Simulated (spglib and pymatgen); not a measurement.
Total pair distribution g(r) of the ideal crystal, all pairs weighted alike, broadened by a Gaussian of σ = 0.08 Å:

| r (Å) | g(r) |
|---|---|
| 2.0 | 0.00 |
| 2.1 | 0.01 |
| 2.2 | 0.14 |
| 2.3 | 0.47 |
| 2.4 | 0.40 |
| 2.5 | 1.34 |
| 2.6 | 5.43 |
| 2.7 | 5.29 |
| 2.8 | 2.62 |
| 2.9 | 1.76 |
| 3.0 | 0.58 |
| 3.1 | 0.06 |
| 3.2 | 0.03 |
| 3.3 | 0.29 |
| 3.4 | 0.70 |
| 3.5 | 0.41 |
| 3.6 | 0.36 |
| 3.7 | 0.42 |
| 3.8 | 0.27 |
| 3.9 | 0.28 |
| 4.0 | 0.83 |
| 4.1 | 0.81 |
| 4.2 | 0.21 |
| 4.3 | 0.64 |
| 4.4 | 2.21 |
| 4.5 | 2.24 |
| 4.6 | 0.99 |
| 4.7 | 1.40 |
| 4.8 | 2.03 |
| 4.9 | 0.69 |
| 5.0 | 0.31 |
| 5.1 | 1.58 |
| 5.2 | 2.75 |
| 5.3 | 1.56 |
| 5.4 | 0.26 |
| 5.5 | 0.11 |
| 5.6 | 0.60 |
| 5.7 | 1.17 |
| 5.8 | 0.70 |
| 5.9 | 0.28 |
| 6.0 | 0.64 |

Question: Pick the candidate that matches the pair distribution.
A) VIr, Cmmm (No. 65), a = 5.7498 Å, b = 6.7281 Å, c = 2.8192 Å, α = β = γ = 90.00°
B) VO2, P4₂/mnm (No. 136), a = b = 4.5072 Å, c = 3.0444 Å, α = β = γ = 90.00°
C) VIr, P4/mmm (No. 123), a = b = 2.7470 Å, c = 3.6327 Å, α = β = γ = 90.00°
D) VSi2, P6₄22 (No. 181), a = b = 4.5363 Å, c = 6.3125 Å, α = β = 90.00°, γ = 120.00°

Answer: A, VIr, Cmmm (No. 65), a = 5.7498 Å, b = 6.7281 Å, c = 2.8192 Å, α = β = γ = 90.00°

Other candidates: VIr, DFT-relaxed, Materials Project mp-1281; VSi2, DFT-relaxed, Materials Project mp-11190; VO2, DFT-relaxed, Materials Project mp-19094.

Structure: Materials Project mp-569250, relaxed with DFT. Worked out with spglib and pymatgen to 0.01 Å.
